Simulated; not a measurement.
# Linear chains of the 4d elements: bond, moment and channels

How do the bond length, the moment and the number of conduction channels of a one-atom-wide wire change from element to element?

Set-up. Plane waves with PAW datasets at the program's default cutoffs, Fermi-Dirac smearing of 0.05 eV, chains in boxes 7.5 Å wide or more, moments seeded when the perfect chain is relaxed. One atom a cell, PBE, no spin-orbit coupling, absolute moments; the period is relaxed, then the open channels are counted and averaged over the Fermi window at 300 K. Bulk distances, where given, are those of ASE's table of elemental crystals.

Results:

```tsv
element	bond (Å)	bulk neighbour distance (Å)	change (%)	moment (μB)	channels, majority/minority	G (G₀)
Y	3.01	3.56	−15.3	0.00	4/4	4.00
Zr	2.54	3.18	−20.1	0.51	6/4	4.97
Nb	2.30	2.86	−19.5	0.00	6/6	6.00
Mo	2.20	2.73	−19.2	0.00	6/6	6.00
Tc	2.17	2.71	−19.9	0.00	6/6	6.00
Ru	2.20	2.65	−16.9	1.06	4/6	5.00
Rh	2.24	2.69	−16.5	0.20	4/6	4.74
Pd	2.42	2.75	−12.1	0.18	4/4	3.98
Ag	2.65	2.89	−8.3	0.00	1/1	1.00
Cd	3.26	2.98	+9.3	0.00	0/0	0.00
```

**Answer.** The bond runs from 2.17 Å (Tc) to 3.26 Å (Cd). Against the bulk distance it changes by −20 % (Zr) to +9 % (Cd); 9 of 10 chains are shorter than the bulk distance; fewer neighbours usually mean shorter bonds, closed-shell atoms and large moments apart. A moment survives in Zr, Ru, Rh and Pd, largest for Ru (1.06 μB). The conductance runs from 0.00 G₀ (Cd) to 6.00 G₀ (Tc); each open channel of one spin gives half a G₀, so for Y (4 + 4) / 2 = 4.0, and values off such steps come from band edges within the thermal window.

What the numbers leave out: A straight, evenly spaced chain with parallel moments is imposed by the cell; zigzag, dimerised or antiparallel forms, or another spin state at another bond length, may lie lower. Small moments move with the mesh; bulk distances are measured ones. Runs on some systems are kept out of this data set and are not in the table, so it may lack members of the series.

Measured cost of this study's runs, whether or not they are used above (1 atom):

| run | level | formula | k-mesh | cutoff | hardware | runs | wall time |
| --- | --- | --- | --- | --- | --- | --- | --- |
| cell relaxation | PBE, spin-polarised | Y | 1×1×23 | 420 eV | 8 threads of Arm Neoverse V1, shared host | 1 | 57 s |
| SCF, transmission, bands and DOS | PBE | Y | 1×1×27 | 420 eV | 8 threads of Arm Neoverse V1, shared host | 1 | 33 s |
| cell relaxation | PBE, spin-polarised | Zr; Nb | 1×1×25 to 1×1×27 | 420 eV | 4 threads of Arm Neoverse N1, overloaded host | 2 | 42 to 54 s each |
| SCF, transmission, bands and DOS | PBE, spin-polarised | Zr | 1×1×32 | 420 eV | 4 threads of Arm Neoverse N1, shared host | 1 | 83 s |
| SCF, transmission, bands and DOS | PBE | Nb | 1×1×35 | 420 eV | 4 threads of Arm Neoverse N1, shared host | 1 | 28 s |
| cell relaxation | PBE, spin-polarised | Mo; Rh; Cd | 1×1×28 to 1×1×31 | 420 eV | 4 threads of Arm Neoverse V2, shared host | 3 | 12 to 15 s each |
| SCF, transmission, bands and DOS | PBE | Mo; Cd | 1×1×25 to 1×1×37 | 420 eV | 4 threads of Arm Neoverse V2, shared host | 2 | 9 to 24 s each |
| cell relaxation | PBE, spin-polarised | various | 1×1×30 to 1×1×31 | 420 eV to 500 eV | 4 threads of Arm Neoverse V1, shared host | 4 | 5.7 to 15 s each |
| SCF, transmission, bands and DOS | PBE | Tc; Ag | 1×1×31 to 1×1×37 | 420 eV to 500 eV | 4 threads of Arm Neoverse V1, shared host | 2 | 9.8 to 11 s each |
| SCF, transmission, bands and DOS | PBE, spin-polarised | Ru; Pd | 1×1×34 to 1×1×37 | 420 eV | 4 threads of Arm Neoverse V1, shared host | 2 | 18 to 20 s each |
| SCF, transmission, bands and DOS | PBE, spin-polarised | Rh | 1×1×36 | 420 eV | 4 threads of Arm Neoverse V2, shared host | 1 | 18 s |

[Logs are printed without paths, hosts, clocks, repeated set-up lines and the standing remarks that a program may print on its own settings, such as how far it seeks lower states.]
